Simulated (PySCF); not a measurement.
Gas-phase reaction: Ga₂F₆ + 3 H₂ = 2 GaH₃ + 3 F₂

Computed with PySCF and rigid-rotor harmonic-oscillator thermochemistry at 1 bar. † marks an energy on the PBE0/def2-TZVP geometry and frequencies. MP2 freezes the core. All species are closed-shell singlets. Ga: all electrons, no relativistic terms. Ga₂F₆, GaH₃: computed as isolated molecules; such fragments, hydroxides, amides, oligomers or adducts are transient or little studied in the gas. MP2 isn't extrapolated to the basis-set limit; its ΔH°(298 K) is 2360.0 kJ in def2-SVP and 2359.3 kJ in def2-TZVPP. The harmonic model lacks anharmonicity and excited electronic states, which grow with temperature; levels with a mode under 35 cm⁻¹ are left out. Soft modes under 120 cm⁻¹ make the harmonic entropy rough for Ga₂F₆.

| level | ΔE electronic, kJ | ΔH°(298 K), kJ | ΔS°(298 K), J/K | ΔG°(1800 K), kJ |
|---|---|---|---|---|
| HF/def2-TZVP† | 2346 | 2338 | 223 | 2008 |
| M06-2X/def2-TZVP† | 2369 | 2361 | 223 | 2031 |
| MP2/def2-SVP† | 2369 | 2360 | 223 | 2030 |
| MP2/def2-TZVPP† | 2368 | 2359 | 223 | 2029 |
| PBE0/def2-SVP† | 2179 | 2170 | 223 | 1840 |
| r2SCAN/def2-TZVP† | 2224 | 2215 | 223 | 1885 |
| LDA/def2-TZVP† | 2171 | 2162 | 223 | 1832 |
| ωB97M-V/def2-TZVP† | 2205 | 2196 | 223 | 1866 |
| ωB97X-V/def2-TZVP† | 2204 | 2195 | 223 | 1865 |
ΔH° is lowest at LDA/def2-TZVP† and highest at M06-2X/def2-TZVP†. No reference value is set beside these.
